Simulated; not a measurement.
DFT, PBE, plane waves, the program's default PAW files: BaTa2Bi2O9, supercell, atoms displaced (from the phase in space group 139, mp-23611) (O9BaTa2Bi2), 14 atoms. Basis and mesh were picked for this test and aren't claimed converged.

```
Property                                                            Result
------------------------------  ------------------------------------------
cell                            12.94, 12.94, 12.94 Å; 162.4, 162.4, 25.1°
distance to the nearest atom                                1.86 to 2.76 Å
task                                                          single point
k mesh                                                               4×4×6
hamiltonian.xc                                                         pbe
kind of files                                                          paw
scf.occupations.method                                         fermi_dirac
scf.occupations.width                                              0.05 eV
scf.initial_density.chi_scale                                          0.1
output.forces                                                         true
binding of workers (--pin)                                             off
k-point pools (--kpoint-pools)                                           1
memory maximum (--max-ram)                                            8GiB
accuracy                                                  medium (default)
basis.precision                                             auto (default)
basis.xc_grid                                                  2 (default)
scf.eigensolver.kind                                        auto (default)
scf.convergence.dr2_threshold                        1.98961e-07 (default)
scf.lower_state_search                                     light (default)
k-points after symmetry                                                 52
bands at the start                                                      74
electrons                                                              120
plane waves at Γ                                                      3919
cutoff (eV)                                                            420
FFT grid                                                          27×27×90
symmetry operations                                                      1
```

Settings of this run: scf.mixing.algorithm = broyden, scf.mixing.preconditioner = auto, scf.mixing.beta = 0.1, scf.algorithm = auto; 4 threads.

| iteration | dr2 (eV) | Hψ |
|---|---|---|
| 1 | 1.01e3 | 25388 |
| 2 | 4.07e2 | 7268 |
| 3 | 4.66e1 | 8379 |
| 4 | 4.12e1 | 4472 |
| 5 | 1.63e1 | 10257 |
| 6 | 7.58e0 | 7630 |
| 7 | 4.88e0 | 5619 |
| 8 | 1.58e0 | 11271 |
| 9 | 1.04e0 | 10983 |
| 10 | 5.14e-1 | 8477 |
| 11 | 5.79e-1 | 5641 |
| 12 | 1.15e-1 | 6126 |
| 13 | 1.08e-1 | 5816 |
| 14 | 1.21e-2 | 6014 |
| 15 | 6.30e-3 | 4536 |
| 16 | 2.53e-3 | 6839 |
| 17 | 9.02e-4 | 4601 |
| 18 | 1.09e-3 | 5359 |
| 19 | 2.50e-4 | 5380 |
| 20 | 1.61e-4 | 5742 |
| 21 | 1.33e-4 | 3642 |
| 22 | 4.27e-5 | 5759 |
| 23 | 3.72e-5 | 5750 |
| 24 | 3.07e-5 | 3564 |
| 25 | 1.09e-5 | 6234 |
| 26 | 9.74e-6 | 3586 |
| 27 | 4.22e-6 | 6377 |
| 28 | 3.21e-6 | 3568 |
| 29 | 1.60e-6 | 6276 |
| 30 | 1.32e-6 | 3577 |
| 31 | 4.27e-7 | 6302 |
| 32 | 3.23e-7 | 6286 |
| 33 | 2.00e-7 | 5113 |
| 34 | 8.61e-8 | 13983 |

It converged after 34 SCF iterations (all cycles of the run, searches included).

Task: The cycle is slow. Which setting should be changed?

Result: This is not unique; one that fits is scf.mixing.beta = 0.7 (14 SCF iterations (all cycles of the run, searches included)) or scf.mixing.beta = not set (15 SCF iterations (all cycles of the run, searches included)) or scf.mixing.beta = 1 (16 SCF iterations (all cycles of the run, searches included)), all else kept. The other changes of this size gave: scf.mixing.beta = 0.3 (18). With more settings changed, the fewest of all runs of this system: scf.mixing.algorithm = auto (default), scf.mixing.beta = not set, scf.algorithm = direct_min (9). The first change moves the result by: energy under 0.001 meV/atom, forces (largest component) 0.16 meV/Å. Counts are of single runs.

Keys are those of the program.
